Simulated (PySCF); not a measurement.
Gas-phase reaction: 2 AlH(CH₃)₂ ⇌ Al₂H₆ + 2 C₂H₄

Method: PySCF energies plus ideal-gas RRHO corrections (1 bar). † marks an energy on the PBE0/def2-TZVP geometry and frequencies; other levels use their own. MP2 and CCSD(T) freeze the core. 6-31G* has spherical d functions here. All species are closed-shell singlets. Methyl groups turn as free rotors in AlH(CH₃)₂. AlH(CH₃)₂, Al₂H₆: computed as isolated molecules; such fragments, hydroxides, amides, oligomers or adducts are transient or little studied in the gas. MP2 isn't extrapolated to the basis-set limit; its ΔH°(298 K) is 215.6 kJ in def2-SVP and 236.4 kJ in def2-TZVPP. CCSD(T) isn't extrapolated to the basis-set limit; its ΔH°(298 K) is 178.5 kJ in def2-SVP and 207.1 kJ in def2-TZVPP. The harmonic model lacks anharmonicity and excited electronic states, which grow with temperature; levels with a mode under 35 cm⁻¹ are left out.

ΔH° and ΔS° at 298 K: BLYP/def2-TZVP† 182 kJ, 91 J/K; CCSD(T)/def2-SVP† 178 kJ, 91 J/K; CCSD(T)/def2-TZVPP† 207 kJ, 91 J/K; HF/6-31G* 190 kJ, 93 J/K; MP2/def2-SVP† 216 kJ, 91 J/K; PBE/def2-SVP 219 kJ, 91 J/K.

Problem. With the heat capacities included, give log10 K (1 bar) at 1000, 1200, 1400, 1600, 1800 K from BLYP/def2-TZVP†, CCSD(T)/def2-SVP†, CCSD(T)/def2-TZVPP†, HF/6-31G*, MP2/def2-SVP†, PBE/def2-SVP.

Solution. 
```
T (K)  BLYP/def2-TZVP†  CCSD(T)/def2-SVP†  CCSD(T)/def2-TZVPP†  HF/6-31G*  MP2/def2-SVP†  PBE/def2-SVP
-----  ---------------  -----------------  -------------------  ---------  -------------  ------------
1000              -4.8               -4.6                 -6.1       -5.1           -6.6          -6.7
1200              -3.2               -3.0                 -4.3       -3.5           -4.7          -4.8
1400              -2.1               -1.9                 -3.0       -2.3           -3.3          -3.4
1600              -1.2               -1.1                 -2.0       -1.3           -2.3          -2.4
1800              -0.5               -0.4                 -1.2       -0.6           -1.5          -1.5
```
